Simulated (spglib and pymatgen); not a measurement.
```cif
data_Nd2Rh2Si6
_chemical_formula_sum 'Nd2 Si6 Rh2'
_space_group_name_H-M_alt 'I4mm'
_space_group_IT_number 107
_space_group_name_Hall 'I 4 -2'
_cell_length_a 4.22786
_cell_length_b 4.22786
_cell_length_c 9.80944
_cell_angle_alpha 90.000
_cell_angle_beta 90.000
_cell_angle_gamma 90.000
loop_
_atom_site_label
_atom_site_type_symbol
_atom_site_symmetry_multiplicity
_atom_site_Wyckoff_symbol
_atom_site_fract_x
_atom_site_fract_y
_atom_site_fract_z
_atom_site_occupancy
Nd1 Nd 2 a 0.00000 0.00000 0.99992 1
Si1 Si 2 a 0.00000 0.00000 0.41352 1
Si2 Si 4 b 0.00000 0.50000 0.26304 1
Rh1 Rh 2 a 0.00000 0.00000 0.65448 1
```

**Question.** List the strongest reflections for neutron radiation (λ = 1.5401 Å).

**Answer.** Simulated powder pattern, neutron, λ = 1.5401 Å (kinematic, ideal powder, no thermal factors, coherent scattering alone; the 30 strongest lines at most, above 1 %, up to 2θ = 90°):

| 2θ (°) | d (Å) | I/Imax (%) | hkl |
|---|---|---|---|
| 22.88 | 3.883 | 7.1 | (101) |
| 29.85 | 2.990 | 23 | (110) |
| 34.64 | 2.587 | 78 | (103) |
| 35.11 | 2.553 | 100 | (112) |
| 36.60 | 2.452 | 9.1 | (004) |
| 42.73 | 2.114 | 93 | (200) |
| 47.92 | 1.896 | 33 | (114) |
| 49.01 | 1.857 | 3.5 | (211) |
| 51.28 | 1.780 | 34 | (105) |
| 56.13 | 1.637 | 68 | (213) |
| 56.20 | 1.635 | 1.7 | (006) |
| 57.49 | 1.601 | 17 | (204) |
| 62.02 | 1.495 | 50 | (220) |
| 64.94 | 1.434 | 37 | (116) |
| 67.01 | 1.395 | 1.1 | (301) |
| 68.89 | 1.361 | 44 | (215) |
| 70.33 | 1.337 | 11 | (310) |
| 70.75 | 1.330 | 7.9 | (107) |
| 73.03 | 1.294 | 23 | (303) |
| 73.09 | 1.293 | 4.6 | (206) |
| 73.31 | 1.290 | 61 | (312) |
| 74.22 | 1.276 | 12 | (224) |
| 77.81 | 1.226 | 11 | (008) |
| 81.99 | 1.174 | 31 | (314) |
| 82.81 | 1.164 | 1.7 | (321) |
| 84.56 | 1.145 | 17 | (305) |
| 85.50 | 1.134 | 2.2 | (118) |
| 86.31 | 1.126 | 13 | (217) |
| 88.48 | 1.104 | 38 | (323) |
| 88.54 | 1.103 | 3.8 | (226) |

The structure is the DFT-relaxed one (GGA, GGA+U or r2SCAN) of Materials Project entry mp-1070321. Worked out with spglib and pymatgen to 0.01 Å.
